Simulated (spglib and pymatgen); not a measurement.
```yaml
crystal:
  lattice:
    - [7.63309, -1.92644, 0.00000]
    - [7.63309, 1.92644, 0.00000]
    - [-4.85445, 0.00000, 8.94916]
  atoms:
    - { symbol: Y, position: [0.86252, 0.86252, 0.70830] }
    - { symbol: Y, position: [0.13748, 0.13748, 0.29170] }
    - { symbol: Y, position: [0.58868, 0.58868, 0.95055] }
    - { symbol: Y, position: [0.41132, 0.41132, 0.04945] }
    - { symbol: Cl, position: [0.04756, 0.04756, 0.73659] }
    - { symbol: Cl, position: [0.95244, 0.95244, 0.26341] }
    - { symbol: Cl, position: [0.22917, 0.22917, 0.11784] }
    - { symbol: Cl, position: [0.77083, 0.77083, 0.88216] }
    - { symbol: Cl, position: [0.65922, 0.65922, 0.50800] }
    - { symbol: Cl, position: [0.34078, 0.34078, 0.49200] }
```

Give the reciprocal lattice vectors (with 2π) and the volume of the Brillouin zone.

rows in 1/Å:
```
 0.4116  -1.6308   0.2233
 0.4116   1.6308   0.2233
 0.0000   0.0000   0.7021
```

Zone volume 0.9425 Å⁻³.

Reduce the Γ-centred 12×12×6 Monkhorst–Pack mesh by symmetry and time reversal: how many points are left?

242 of 864.

The structure is the DFT-relaxed one (GGA, GGA+U or r2SCAN) of Materials Project entry mp-27678. Analysis: spglib and pymatgen, 0.01 Å.
